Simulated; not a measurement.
# TaGe structure problem

```cif
data_Ge4Ta4
_chemical_formula_sum 'Ge4 Ta4'
_space_group_name_H-M_alt 'Cmcm'
_space_group_IT_number 63
_space_group_name_Hall '-C 2c 2'
_cell_length_a 3.31315
_cell_length_b 9.44377
_cell_length_c 4.35048
_cell_angle_alpha 90.000
_cell_angle_beta 90.000
_cell_angle_gamma 90.000
loop_
_space_group_symop_operation_xyz
  'x, y, z'
  '-x, -y, -z'
  '-x, -y, z+1/2'
  'x, y, -z+1/2'
  'x, -y, -z'
  '-x, y, z'
  '-x, y, -z+1/2'
  'x, -y, z+1/2'
  'x+1/2, y+1/2, z'
  '-x+1/2, -y+1/2, -z'
  '-x+1/2, -y+1/2, z+1/2'
  'x+1/2, y+1/2, -z+1/2'
  'x+1/2, -y+1/2, -z'
  '-x+1/2, y+1/2, z'
  '-x+1/2, y+1/2, -z+1/2'
  'x+1/2, -y+1/2, z+1/2'
loop_
_atom_site_label
_atom_site_type_symbol
_atom_site_symmetry_multiplicity
_atom_site_Wyckoff_symbol
_atom_site_fract_x
_atom_site_fract_y
_atom_site_fract_z
_atom_site_occupancy
Ge1 Ge 4 c 0.00000 0.58955 0.25000 1
Ta1 Ta 4 c 0.00000 0.13389 0.75000 1
```

Compute the powder pattern for Cu Kα radiation (λ = 1.54184 Å).

Simulated powder pattern, Cu Kα, λ = 1.54184 Å (kinematic, ideal powder, no thermal factors, no anomalous dispersion; the 30 strongest lines at most, above 1 %, up to 2θ = 90°):

| 2θ (°) | d (Å) | I/Imax (%) | hkl |
|---|---|---|---|
| 27.89 | 3.200 | 37 | (021) |
| 28.55 | 3.126 | 8.9 | (110) |
| 35.35 | 2.539 | 100 | (111) |
| 38.12 | 2.361 | 33 | (040) |
| 39.49 | 2.282 | 23 | (130) |
| 41.51 | 2.175 | 35 | (002) |
| 43.62 | 2.075 | 8.9 | (041) |
| 44.85 | 2.021 | 55 | (131) |
| 51.16 | 1.786 | 4.0 | (112) |
| 55.47 | 1.657 | 15 | (200) |
| 57.62 | 1.600 | 21 | (042) |
| 58.63 | 1.575 | 15 | (132) |
| 60.28 | 1.535 | 13 | (151) |
| 62.78 | 1.480 | 7.7 | (061) |
| 63.21 | 1.471 | 8.3 | (221) |
| 67.58 | 1.386 | 3.4 | (023) |
| 69.29 | 1.356 | 12 | (240) |
| 71.60 | 1.318 | 14 | (202) |
| 71.75 | 1.316 | 13 | (113) |
| 73.09 | 1.295 | 3.8 | (241) |
| 76.19 | 1.249 | 8.8 | (170) |
| 77.20 | 1.236 | 1.6 | (043) |
| 78.08 | 1.224 | 11 | (133) |
| 79.87 | 1.201 | 4.8 | (171) |
| 81.55 | 1.180 | 1.7 | (080) |
| 84.12 | 1.151 | 14 | (242) |
| 85.17 | 1.139 | 3.1 | (081) |
| 88.61 | 1.104 | 6.4 | (261) |

Cell and atoms are relaxed ones (PBE, not spin-polarised, no dispersion term). This is a model phase: the elements were set into a structure type, and it need not exist. By spglib and pymatgen, symprec 0.01 Å.
